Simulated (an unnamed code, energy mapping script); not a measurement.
# Spin model of MnTlTe2 from collinear orders, part 3 of 3

Wanted: the magnetic order of MnTlTe2, its couplings and an estimate of its ordering temperature, by LDA+U (1.32 eV).

LDA with U = 1.32 eV on Mn d, ortho-atomic projectors; plane waves, U on orthogonalised atomic orbitals unless named otherwise, collinear spin, no spin–orbit coupling.

So far. Step 8 (Run 5 (parallel; cell C, 12 atoms)): The run ends ferromagnetic. For each magnetic atom its energy differs from the parallel run of the first cell by -0.45 meV, an error that one common reference would have brought in. Step 9 (Uncompensated ++− start in cell C (12 atoms)): The run ends ferrimagnetic, 84.83 meV a magnetic atom above the parallel order of its cell (energies taken at zero occupation width, not the printed F).

### 10. Run 7 (parallel; cell D, 16 atoms)

A new cell needs its own zero of energy.

Input file input.yaml:

```yaml
crystal:
  lattice:
    - [4.11778111, 0.0, 0.0]
    - [-2.058890555, 1.188701016, 7.768315255]
    - [0.0, -14.264412196, 0.0]
  atoms:
    - { symbol: Mn, position: [0.999086384, 0.998172769, 0.999847731], spin: 4.5 }
    - { symbol: Mn, position: [0.499086384, 0.998172769, 0.749847731], spin: 4.5 }
    - { symbol: Mn, position: [0.999086384, 0.998172769, 0.499847731], spin: 4.5 }
    - { symbol: Mn, position: [0.499086384, 0.998172769, 0.249847731], spin: 4.5 }
    - { symbol: Tl, position: [0.750370198, 0.500740395, 0.791728366] }
    - { symbol: Tl, position: [0.250370198, 0.500740395, 0.541728366] }
    - { symbol: Tl, position: [0.750370198, 0.500740395, 0.291728366] }
    - { symbol: Tl, position: [0.250370198, 0.500740395, 0.041728366] }
    - { symbol: Te, position: [0.101306824, 0.202613648, 0.850217804] }
    - { symbol: Te, position: [0.601306824, 0.202613648, 0.600217804] }
    - { symbol: Te, position: [0.101306824, 0.202613648, 0.350217804] }
    - { symbol: Te, position: [0.601306824, 0.202613648, 0.100217804] }
    - { symbol: Te, position: [0.399286594, 0.798573188, 0.899881099] }
    - { symbol: Te, position: [0.899286594, 0.798573188, 0.649881099] }
    - { symbol: Te, position: [0.399286594, 0.798573188, 0.399881099] }
    - { symbol: Te, position: [0.899286594, 0.798573188, 0.149881099] }
magnetization:
  spin_polarized: true
kpoints:
  mp_grid: { grid: [8, 8, 3] }
hamiltonian:
  xc: lda
  hubbard:
    sites:
      - { species: Mn, l: d, u_eff: 1.32 }
      - { site: 0, l: d, u_eff: 1.32, starting_ns: [{ spin: up, occupation_matrix: mn1_major }, { spin: down, occupation_matrix: mn1_minor }] }
      - { site: 1, l: d, u_eff: 1.32, starting_ns: [{ spin: up, occupation_matrix: mn1_major }, { spin: down, occupation_matrix: mn1_minor }] }
      - { site: 2, l: d, u_eff: 1.32, starting_ns: [{ spin: up, occupation_matrix: mn1_major }, { spin: down, occupation_matrix: mn1_minor }] }
      - { site: 3, l: d, u_eff: 1.32, starting_ns: [{ spin: up, occupation_matrix: mn1_major }, { spin: down, occupation_matrix: mn1_minor }] }
    projectors: ortho-atomic
    occupation_matrices:
      mn1_major:
        matrix:
          - [0.992, 0.0, 0.0, 0.0, 0.0]
          - [0.0, 0.953, 0.0, 0.0, -0.03]
          - [0.0, 0.0, 0.953, -0.03, 0.0]
          - [0.0, 0.0, -0.03, 0.972, 0.0]
          - [0.0, -0.03, 0.0, 0.0, 0.972]
      mn1_minor:
        matrix:
          - [0.052, 0.0, 0.0, 0.0, 0.0]
          - [0.0, 0.185, 0.0, 0.0, 0.094]
          - [0.0, 0.0, 0.185, 0.094, 0.0]
          - [0.0, 0.0, 0.094, 0.12, 0.0]
          - [0.0, 0.094, 0.0, 0.0, 0.12]
scf:
  occupations: { method: fermi_dirac, width: 0.05 }
output:
  eigenvalues: true
```

Started as:

```bash
> dft run input.yaml --threads 4 --pin off --max-ram 8192MiB --backend cpu --events-out ev --progress --plain --runs-dir out
```

Numbers of over 12 decimals in the logs are rounded to 6 here.

The program printed:

```text
[...]
Crystal: 16 atoms, lattice volume = 456.293 Å³
Basis set: ecut = 420 eV, 8929 PW (Γ)
Bands: 155, of which v1, the nominal top of the filled ones, is band 120 counted from 1 (119 counted from 0)
Symmetry: 8 space group operations
[...]
k-points: 57 of 192 (time reversal used)
[...]
Starting moments: Σ|m| = 18 μB on 4 of 16 sites
[...]
k-point 1 ↑: bands = [... 116 lower, 7.7852, 7.8165, 7.9443, 8.0708, 8.3372, 8.4774, 8.7677, 8.8938, ... 31 higher]
  k-point 2 ↑: bands = [... 116 lower, 7.4766, 8.0356, 8.1284, 8.1895, 8.3367, 8.3968, 8.7404, 8.9019, ... 31 higher]
  k-point 56 ↓: bands = [... 116 lower, 10.3652, 10.3656, 10.4033, 10.4369, 10.5175, 10.5305, 10.6021, 10.6100, ... 31 higher]
Occupation matrices written to <dir>
[key lines of the parts left out:]
SCF converged after 14 iterations
Magnetization: 16.4448 μB (128.2224 up, 111.7776 down)
Free energy (F): -114567.208010 eV
Fermi energy:    9.112599 eV
```

It took 6.5 min on 4 threads of Arm Neoverse V2, shared host; peak memory 6.3 GiB.

The run ends ferromagnetic. For each magnetic atom its energy differs from the parallel run of the first cell by -1.18 meV, an error that one common reference would have brought in.

### 11. Order 8: compensated ++−−, cell D of 16 atoms

This order reverses 2 of the 6 neighbours at 4.12 Å, 4 of the 6 neighbours at 7.13 Å and 1 of the 6 neighbours at 8.12 Å, counted for an average magnetic atom.

Changes to input.yaml since step 10:

```diff
@@ -8,4 +8,4 @@
     - { symbol: Mn, position: [0.499086384, 0.998172769, 0.749847731], spin: 4.5 }
-    - { symbol: Mn, position: [0.999086384, 0.998172769, 0.499847731], spin: 4.5 }
-    - { symbol: Mn, position: [0.499086384, 0.998172769, 0.249847731], spin: 4.5 }
+    - { symbol: Mn, position: [0.999086384, 0.998172769, 0.499847731], spin: -4.5 }
+    - { symbol: Mn, position: [0.499086384, 0.998172769, 0.249847731], spin: -4.5 }
     - { symbol: Tl, position: [0.750370198, 0.500740395, 0.791728366] }
@@ -33,4 +33,4 @@
       - { site: 1, l: d, u_eff: 1.32, starting_ns: [{ spin: up, occupation_matrix: mn1_major }, { spin: down, occupation_matrix: mn1_minor }] }
-      - { site: 2, l: d, u_eff: 1.32, starting_ns: [{ spin: up, occupation_matrix: mn1_major }, { spin: down, occupation_matrix: mn1_minor }] }
-      - { site: 3, l: d, u_eff: 1.32, starting_ns: [{ spin: up, occupation_matrix: mn1_major }, { spin: down, occupation_matrix: mn1_minor }] }
+      - { site: 2, l: d, u_eff: 1.32, starting_ns: [{ spin: up, occupation_matrix: mn1_minor }, { spin: down, occupation_matrix: mn1_major }] }
+      - { site: 3, l: d, u_eff: 1.32, starting_ns: [{ spin: up, occupation_matrix: mn1_minor }, { spin: down, occupation_matrix: mn1_major }] }
     projectors: ortho-atomic
```

The program printed:

```text
[...]
Crystal: 16 atoms, lattice volume = 456.293 Å³
Basis set: ecut = 420 eV, 8929 PW (Γ)
Bands: 155, of which v1, the nominal top of the filled ones, is band 120 counted from 1 (119 counted from 0)
Symmetry: 2 space group operations
[...]
k-points: 57 of 192 (time reversal used)
[...]
Starting moments: Σ|m| = 18 μB on 4 of 16 sites
[...]
k-point 1 ↑: bands = [... 116 lower, 8.7381, 8.7383, 9.1284, 9.1491, 9.2512, 9.5106, 10.0491, 10.1890, ... 31 higher]
  k-point 2 ↑: bands = [... 116 lower, 8.8918, 8.9108, 8.9284, 9.1858, 9.2721, 9.4620, 10.0376, 10.1969, ... 31 higher]
  k-point 56 ↓: bands = [... 116 lower, 7.6270, 7.7544, 8.4813, 8.6720, 8.8009, 9.1575, 10.2017, 10.2172, ... 31 higher]
Occupation matrices written to <dir>
[key lines of the parts left out:]
SCF converged after 17 iterations
Magnetization: 0.0000 μB (120.0000 up, 120.0000 down)
Free energy (F): -114566.930089 eV
Fermi energy:    9.066178 eV
```

Run time: 4.9 min. Hardware: 4 threads; peak memory 5.7 GiB.

The run ends antiferromagnetic, 73.60 meV a magnetic atom above the parallel order of its cell (energies taken at zero occupation width, not the printed F).

### 12. Mapping onto a Heisenberg model

Each energy difference is a sum of couplings weighted by the pairs that the order reverses. A few near shells are fitted to the differences by least squares. Energies are those extrapolated to zero occupation width, not the free energies F.

Energies from the parallel order of the same cell:

```
                      order  atoms  energy (meV a magnetic atom)  moments (μB)  moments kept as typed  opposed neighbours at 4.12, 7.13, 8.12 Å
         parallel in cell A      8                          0.00          4.08                    yes                                   0, 0, 0
   compensated +− in cell A      8                         69.04          4.03                    yes                                   4, 4, 2
         parallel in cell B     12                          0.00          4.07                    yes                                   0, 0, 0
uncompensated ++− in cell B     12                         69.76  4.03 to 4.05                    yes                             2.67, 4, 1.33
         parallel in cell C     12                          0.00          4.07                    yes                                   0, 0, 0
uncompensated ++− in cell C     12                         84.83  4.02 to 4.04                    yes                                4, 0, 2.67
         parallel in cell D     16                          0.00          4.07                    yes                                   0, 0, 0
 compensated ++−− in cell D     16                         73.60          4.05                    yes                                   2, 4, 1
```

Fitted to E = −Σ J e·e over ordered pairs of unit vectors (J > 0 favours parallel moments):

```csv
pair,distance (Å),neighbours,J (meV)
Mn–Mn,4.12,6,-35.9
Mn–Mn,7.13,6,9.58
Mn–Mn,8.12,6,69.7
```

These orders cannot tell some unfitted shells from fitted ones: the value at 4.12 Å holds J(4.12) − 11 J(8.24) + 4 J(9.11), the value at 7.13 Å holds J(7.13) + 2 J(8.24) and the value at 8.12 Å holds J(8.12) + 18 J(8.24) − 5 J(9.11); other unfitted shells add to the values wholly or in part. No temperature is drawn.

The script's first fit left out a shell that the energies need; these couplings were computed anew from the same energies.

Limits of this fit: the pairs at 8.24 and 9.11 Å are left out of the fit, though near enough to matter.

### 13. What came out

```yaml
lowest_order_tried: parallel
largest_fitted_value_a_combination_of_shells_mn_mn_at_8p12_a: 69.7 meV
```

Of the orders tried, MnTlTe2 prefers parallel moments under LDA+U (1.32 eV). The largest fitted value is 70 meV, at 8.12 Å. It is a combination of shells that these orders cannot split, so neither its size nor its sign can be laid on that pair alone. The orders also reverse pairs at 8.24 and 9.11 Å, which are not fitted, so the fitted values hold their part too. The 4 differences hold only 3 independent equations for a pair model, so the fit of 3 couplings has none to spare and its small miss tests the pair form alone. In the fitted orders moments change by up to 1.2 % against the parallel run of the same cell, so their size stays put. The pairs at 8.24 and 9.11 Å are nearer than the strongest fitted shell or at most 15 % farther, and these orders do not fix their coupling, so no ordering temperature is given. Every order is gapless on its mesh at this level. In a metal exchange reaches farther, and a short model of fixed moments is less apt. With a near shell that the orders cannot separate, no temperature is given.

[Logs and program files are shortened in this print: banners, set-up blocks, solver, clock and traceback lines can be left out without a mark of their own.]

[Logs are printed without paths, hosts, clocks, repeated set-up lines and the standing remarks that a program may print on its own settings, such as how far it seeks lower states.]

[Hosts, paths, dates, database ids (printed as entryN), source tags and the programs' standing remarks are cut or masked in the printed files.]

[Where a cell is said to come from a database of computed structures, the database is the Materials Project.]
